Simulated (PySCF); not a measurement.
SMILES [C](F)(C(F)F)F (C₂HF₄), doublet, PBE0/def2-SVP optimised geometry.

```
7

F     -1.25    -0.89    -0.88
C     -0.70    -0.07     0.00
F     -1.27     1.11     0.00
C      0.80    -0.07     0.00
F      1.27     0.59    -1.08
F      1.24     0.55     1.10
H      1.18    -1.11    -0.03
```

Density from PySCF with unrestricted PBE0/def2-TZVP at that geometry.

Minimum of the electron density along straight lines between bonded atoms, close to the bond critical point (lines longer than 1.1 times the sum of covalent radii, or with two minima, are not listed):

```json
[
 {"bond": "F1–C2", "length / Å": "1.317", "ρ at the minimum / e bohr⁻³": "0.285", "∇²ρ there / e bohr⁻⁵": "0.04", "position (fraction from the first atom)": "0.67"},
 {"bond": "C2–F3", "length / Å": "1.313", "ρ at the minimum / e bohr⁻³": "0.289", "∇²ρ there / e bohr⁻⁵": "0.05", "position (fraction from the first atom)": "0.33"},
 {"bond": "C2–C4", "length / Å": "1.501", "ρ at the minimum / e bohr⁻³": "0.279", "∇²ρ there / e bohr⁻⁵": "-0.80", "position (fraction from the first atom)": "0.51"},
 {"bond": "C4–F5", "length / Å": "1.353", "ρ at the minimum / e bohr⁻³": "0.270", "∇²ρ there / e bohr⁻⁵": "-0.32", "position (fraction from the first atom)": "0.34"},
 {"bond": "C4–F6", "length / Å": "1.341", "ρ at the minimum / e bohr⁻³": "0.277", "∇²ρ there / e bohr⁻⁵": "-0.28", "position (fraction from the first atom)": "0.34"},
 {"bond": "C4–H7", "length / Å": "1.103", "ρ at the minimum / e bohr⁻³": "0.292", "∇²ρ there / e bohr⁻⁵": "-1.08", "position (fraction from the first atom)": "0.66"}
]
```
